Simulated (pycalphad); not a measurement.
Effect of Mg content in Al-Li-Mg

CALPHAD calculation (pycalphad, COST 507 light-alloy database (1999)), 1 atm. These are 1990s assessments: newer ones move some temperatures and phases. Phase fractions are per mole of atoms. Diffusion is slow at the low end, where real alloys seldom reach equilibrium.

**Question.** One of these alloys has its liquidus at 783 K, its solidus at 716 K, and holds ALMG_BETA 0.69, FCC_A1 0.31, ALLI under 0.01 at 450 K. Which?
A. Al-0.173Li-12.71Mg (wt.%)
B. Al-0.1718Li-6.317Mg (wt.%)
C. Al-0.1754Li-25.79Mg (wt.%)
D. Al-0.1724Li-9.504Mg (wt.%)

**Answer.** C, Al-0.1754Li-25.79Mg (wt.%). The others: Al-0.1718Li-6.317Mg (wt.%), liquidus 902, solidus 831; Al-0.1724Li-9.504Mg (wt.%), liquidus 885, solidus 784; Al-0.173Li-12.71Mg (wt.%), liquidus 867, solidus 745

Database names, with the compositions (at.%) that they take in these runs: ALMG_BETA: Al 61 Mg 39; ALLI: Al 52 Li 47. FCC_A1 is fcc.
